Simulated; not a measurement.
# PbF2 (Pnma): excitons and absorption by GW and BSE, part 2 of 2

How strongly are electron and hole bound in PbF2 (Pnma), and what does that do to ε₂?

G0W0 and the Bethe-Salpeter equation on PBE, plane waves, PAW. Known limits of the many-body steps: not at the basis limit; no spin-orbit coupling; coarse k mesh; bindings not settled in the k mesh.

So far. Step 2 (The shift of the conduction bands): The gap on the mesh goes from 4.23 eV to 5.94 eV, a correction of +1.71 eV. Between the two edge states, bare exchange in place of the xc potential would open the gap by 8.88 eV, and correlation takes back 7.17 eV. Step 3 (The Bethe-Salpeter equation): The lowest singlet stands at 5.288 eV, 0.737 eV under the least direct gap on its mesh.

The database entry behind the starting cell differs from later determinations by our own check (about 0.2 % short), so it need not match the best structure at ambient conditions.

## 3. The Bethe-Salpeter equation (continued)

Level of this step: Bethe-Salpeter equation with static RPA screening on PBE, plane waves, PAW.

The ε₂ has structure finer than the step of the table below, so its rows give means over 0.5 eV, whole bins alone (the curve runs from 0 to 12 eV). Peaks (eV: height): BSE xx 5.50: 10.7, 7.70: 4.11; BSE yy 5.30: 10.6, 6.00: 6.25, 6.60: 5.72; BSE zz 5.50: 7.30, 6.70: 5.96; no interaction, no local fields xx 7.10: 7.34, 8.60: 5.56, 9.90: 3.80; no interaction, no local fields yy 6.90: 4.97, 8.40: 7.27.

Lorentzian half-width 0.15 eV; transition window only. Limits: finite bands, cutoff and mesh; no spin-orbit coupling; coarse k mesh; exciton not shown settled in the k mesh. Table of ε₂ by photon energy; means over each step:

```
photon energy (eV)   BSE xx   BSE yy   BSE zz  no interaction, no local fields xx  no interaction, no local fields yy  no interaction, no local fields zz
               0.5  0.00668  0.00729  0.00577                             0.00352                             0.00379                             0.00313
               1.0   0.0139   0.0152   0.0120                             0.00723                             0.00778                             0.00641
               1.5   0.0224   0.0246   0.0193                              0.0113                              0.0122                              0.0100
               2.0   0.0332   0.0366   0.0284                              0.0161                              0.0174                              0.0143
               2.5   0.0480   0.0534   0.0409                              0.0219                              0.0238                              0.0194
               3.0   0.0701   0.0791   0.0592                              0.0294                              0.0322                              0.0260
               3.5    0.107    0.124   0.0894                              0.0395                              0.0438                              0.0349
               4.0    0.178    0.219    0.147                              0.0542                              0.0613                              0.0479
               4.5    0.360    0.513    0.291                              0.0773                              0.0906                              0.0686
               5.0     1.24     3.20     1.02                               0.119                               0.150                               0.107
               5.5     7.31     6.25     5.37                               0.214                               0.340                               0.203
               6.0     6.59     5.00     4.70                               0.696                                1.85                               0.775
               6.5     4.04     4.47     5.31                                2.16                                2.86                                2.23
               7.0     2.72     4.22     4.14                                5.74                                3.90                                3.13
               7.5     3.61     4.18     2.59                                4.74                                3.23                                3.86
               8.0     3.07     2.77     2.31                                4.08                                5.29                                5.65
               8.5     2.11     2.48     2.13                                4.46                                5.71                                4.08
               9.0     1.78     1.64     1.79                                4.34                                4.59                                4.12
               9.5     1.16     1.38     1.27                                2.90                                3.21                                2.51
              10.0    0.870    0.924    0.959                                3.10                                2.62                                2.41
              10.5    0.662    0.719    0.734                                1.76                                2.19                                1.63
              11.0    0.527    0.487    0.495                                1.33                                1.34                                1.32
              11.5    0.310    0.283    0.339                                1.18                                1.22                                1.26
```

Lorentzian half-width 0.15 eV; transition window only. The ε₁ by photon energy:

```
photon energy (eV)  BSE xx  BSE yy   BSE zz  no interaction, no local fields xx  no interaction, no local fields yy  no interaction, no local fields zz
                 0    2.80    2.91     2.62                                2.50                                2.58                                2.35
                 1    2.84    2.96     2.66                                2.52                                2.60                                2.37
                 2    2.99    3.13     2.79                                2.59                                2.68                                2.44
                 3    3.31    3.49     3.06                                2.74                                2.84                                2.57
                 4    4.04    4.34     3.67                                3.01                                3.14                                2.80
                 5    6.65    8.12     5.77                                3.53                                3.76                                3.27
                 6    1.08    1.05     3.72                                5.05                                5.99                                4.68
                 7   0.375   0.228   -0.201                                5.78                                2.40                                4.33
                 8   -1.13  -0.773    0.190                               0.693                                3.25                                1.89
                 9  -0.593   -1.15   -0.535                              -0.366                              -0.500                              -0.475
                10  -0.520   -1.00   -0.523                               -1.50                              -0.719                              -0.809
                11  -0.389  -0.575   -0.376                               -1.26                               -1.29                              -0.747
                12  -0.132  -0.169  -0.0926                               -1.07                              -0.819                              -0.703
```

## 4. Results

```
direct gap of the transition levels                            : 6.024 eV
lowest singlet exciton                                         : 5.288 eV (not shown settled in the k mesh)
binding of the lowest state below the direct gap               : 0.737 eV (not shown settled in the k mesh)
first strong exciton (over a fiftieth of the strongest listed) : 5.313 eV (not shown settled in the k mesh)
lowest triplet exciton                                         : 5.106 eV (not shown settled in the k mesh)
BSE settings                                                   : 2×4×2 mesh, bands v24 to c8, scissors 1.709 eV, screening to 150 eV, broadening 0.15 eV
known limits                                                   : not at the basis limit; no spin-orbit coupling; coarse k mesh
```

In words: The lowest singlet lies at 5.288 eV, 0.737 eV below the direct gap of 6.024 eV; it is dark (under 2 % of the strongest listed), and the first strong state is at 5.313 eV. The lowest triplet lies 182 meV below the lowest singlet, which need not be its partner. Averaged over the axes and within the window, the tallest peak of ε₂ lies at 8.3 eV without the electron-hole interaction and at 5.5 eV with it (not always the same feature), and its height goes from 5.2 to 7.7; the share of the area under ε₂ that lies below the direct gap goes from 3 % (broadening alone) to 34 %. One cell of this mesh carries a screened Coulomb term of about 0.79 eV (Madelung constant of a cube times e² over ε∞ and the supercell's size, a rough estimate for this lattice), and the binding is 0.93 times that, so much of it may be the mesh's own, and it is not shown settled. A rigid shift treats all transitions alike. In the G0W0 table the openings from the upper filled bands to the empty bands at the same k run from +1.74 to +2.03 eV (median +1.87), where the shift is +1.71 eV, so peaks stand off by such differences. Screening is static and electronic alone, with no phonons, and the spectrum holds only transitions inside the band window. The 2×4×2 mesh is coarse for this cell (its supercell is 13 Å along the shortest edge). The RPA ε∞ on it, from the PBE start, is 3.52, 3.58 and 3.60; such meshes misread the long-range screening, most where the gap is narrow. Where an edge is built on 6p states of lead, bismuth or thallium, scalar-relativistic gaps usually stand too wide, by a few tenths to over one eV. The many-body steps are scalar-relativistic: spin-orbit coupling is not in them.

Measured cost of this study's runs, whether or not they are used above (PBE, PbF2, 12 atoms, k-mesh 2×4×2, cutoff 420 eV, screening cutoff 150 eV), all on 1 × NVIDIA H100 80GB HBM3 (shared by up to 3 runs) with 3 threads of AMD EPYC 7R13 (Zen 3), shared host:

| run | empty bands | frequencies | wall time |
| --- | --- | --- | --- |
| G0W0 | 796 | contour deformation | 29 s |
| G0W0 and BSE | 310 | plasmon pole | 16 s |

[Paths, hosts, dates, memory and timing lines, banners, echoed tables and standing remarks are left out of the program output.]

[Logs are printed without paths, hosts, clocks, repeated set-up lines and the standing remarks that a program may print on its own settings, such as how far it seeks lower states.]

[Runs of the session that timed out or met a known fault of the program may be left out.]

[Cells called generated may have been cut or substituted from an entry of the Crystallography Open Database or the Materials Project.]

[Hosts, paths, dates, database ids (printed as entryN), source tags and the programs' standing remarks are cut or masked in the printed files.]
